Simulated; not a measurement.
System: CH2BBr2, net charge 0, doublet state. It need not be the lowest isomer of its formula. SMILES: [CH2]B(Br)Br
Geometry from a B3LYP-D3(BJ)/def2-TZVP optimisation:
```
B
C 1 1.5069
H 2 1.0836 1 122.11
H 2 1.0836 3 115.78 1 -180.00
Br 1 1.9254 2 120.37 3 -180.00
Br 1 1.9254 2 120.37 3 0.00
```
Charge 0, spin multiplicity 2.

Wanted: atomisation energy (electronic, to ground-state atoms), in kcal/mol. Valence correlation only, unless marked. Open shells are spin-unrestricted. No spin-orbit coupling. The frozen core is the preceding noble-gas configuration, with the filled d and f shells of earlier blocks. No relativistic terms. The coupled-cluster limit lacks core correlation, which all-electron functionals hold. Basis-set limits of correlation are two-point, X^-3; Hartree-Fock from the larger set. [CCSD(T)-MP2]/basis is that difference in the basis named.

```csv
level,program,atomisation energy (kcal/mol)
HF/STO-3G,unnamed code,481.0
```

Question: Predict the RI-MP2/CBS(aug-cc-pVTZ,aug-cc-pVQZ)+[CCSD(T)-MP2]/aug-cc-pVTZ result.

Answer: 485.0 kcal/mol, so HF/STO-3G differs from it by -4.0 kcal/mol.
